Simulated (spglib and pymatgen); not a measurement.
Simulated powder pattern, Cu Kα, λ = 1.54184 Å (kinematic, ideal powder, no thermal factors, no anomalous dispersion; the 14 strongest lines at most, above 1 %, up to 2θ = 90°):

```
2θ (°)  I/Imax (%)
------  ----------
9.76            26
12.52           26
24.65           17
27.29          100
28.06           59
29.35           76
29.87           73
31.12           74
31.40           17
31.84           23
44.22           20
47.85           16
51.46           18
53.81           16
```

Q: To which candidate does the pattern belong?
A) Pb3(IO)2, Pnma (No. 62), a = 18.1219 Å, b = 5.9823 Å, c = 7.6761 Å, α = β = γ = 90.00°
B) PbCO3, Pnma (No. 62), a = 6.0650 Å, b = 5.1869 Å, c = 8.5430 Å, α = β = γ = 90.00°
C) PbSO3, Pnma (No. 62), a = 8.0540 Å, b = 5.5703 Å, c = 6.9071 Å, α = β = γ = 90.00°
D) V2PbO6, C2/m (No. 12), a = 15.9123 Å, b = 3.6623 Å, c = 9.4587 Å, α = γ = 90.00°, β = 109.31°

A: A, Pb3(IO)2, Pnma (No. 62), a = 18.1219 Å, b = 5.9823 Å, c = 7.6761 Å, α = β = γ = 90.00°

Other candidates: PbCO3, DFT-relaxed, Materials Project mp-19893; V2PbO6, DFT-relaxed, Materials Project mp-21126; PbSO3, DFT-relaxed, Materials Project mp-20507.

Coordinates from mp-619661 of the Materials Project (computed, not measured). Analysis: spglib and pymatgen, 0.01 Å.
